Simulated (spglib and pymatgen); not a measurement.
Simulated powder pattern, Co Kα, λ = 1.79026 Å (kinematic, ideal powder, no thermal factors, no anomalous dispersion; the 14 strongest lines at most, above 1 %, up to 2θ = 90°):

```json
[
 {"2θ (°)": "26.12", "I/Imax (%)": "23"},
 {"2θ (°)": "26.47", "I/Imax (%)": "100"},
 {"2θ (°)": "33.19", "I/Imax (%)": "54"},
 {"2θ (°)": "35.09", "I/Imax (%)": "76"},
 {"2θ (°)": "36.65", "I/Imax (%)": "30"},
 {"2θ (°)": "40.32", "I/Imax (%)": "77"},
 {"2θ (°)": "43.06", "I/Imax (%)": "33"},
 {"2θ (°)": "45.88", "I/Imax (%)": "34"},
 {"2θ (°)": "49.38", "I/Imax (%)": "42"},
 {"2θ (°)": "50.18", "I/Imax (%)": "34"},
 {"2θ (°)": "51.54", "I/Imax (%)": "33"},
 {"2θ (°)": "53.09", "I/Imax (%)": "29"},
 {"2θ (°)": "58.86", "I/Imax (%)": "24"},
 {"2θ (°)": "74.16", "I/Imax (%)": "26"}
]
```

Task: Pick the candidate that matches the pattern.
A) Nd6Ge3Se14, P3 (No. 143), a = b = 10.6683 Å, c = 6.0831 Å, α = β = 90.00°, γ = 120.00°
B) Yb2GeSe4, P2₁/m (No. 11), a = 6.7977 Å, b = 7.0528 Å, c = 8.0278 Å, α = γ = 90.00°, β = 107.58°
C) YbNdSe3, Cmcm (No. 63), a = 4.1175 Å, b = 14.4934 Å, c = 9.2870 Å, α = β = γ = 90.00°
D) YbCeSe3, Cmcm (No. 63), a = 4.0357 Å, b = 13.8743 Å, c = 9.6613 Å, α = β = γ = 90.00°

Result: C, YbNdSe3, Cmcm (No. 63), a = 4.1175 Å, b = 14.4934 Å, c = 9.2870 Å, α = β = γ = 90.00°

Other candidates: Yb2GeSe4, DFT-relaxed, Materials Project mp-1103961; YbCeSe3, DFT-relaxed, Materials Project mp-20764; Nd6Ge3Se14, DFT-relaxed, Materials Project mp-1220273.

Structure: Materials Project mp-11787, relaxed with DFT. Worked out with spglib and pymatgen to 0.01 Å.
